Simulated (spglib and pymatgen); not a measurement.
Film: Rb2NaScI6, Fm-3m (No. 225), a = b = c = 11.9470 Å, α = β = γ = 90.00°.

Substrate: CaF2, Fm-3m (No. 225), a = b = c = 5.5160 Å, α = β = γ = 90.00°; face (110).

Q: Find a small coincidence cell for low-index faces of Rb2NaScI6 on CaF2 (110), and its misfit.

A: Several could match; the one computed here: lattice matching after Zur and McGill, cells up to 250 Å², about 3 % in length and 1 % in angle, strain as put on the film; geometry alone, chemistry at the interface ignored.

```csv
film face,film meshes,substrate meshes,area (Å²),side 1 (Å),side 2 (Å),angle (°),strain 1 (%),strain 2 (%)
(001),none,–,–,–,–,–,–,–
(110),2,9,193.6,11.70,16.55,90.0,-2.1,-2.1
(111),none,–,–,–,–,–,–,–
(211),none,–,–,–,–,–,–,–
```

CaF2: The structure is the DFT-relaxed one (GGA, GGA+U or r2SCAN) of Materials Project entry mp-2741.

The structure is the DFT-relaxed one (GGA, GGA+U or r2SCAN) of Materials Project entry mp-1114119. Analysis: spglib and pymatgen, 0.01 Å.
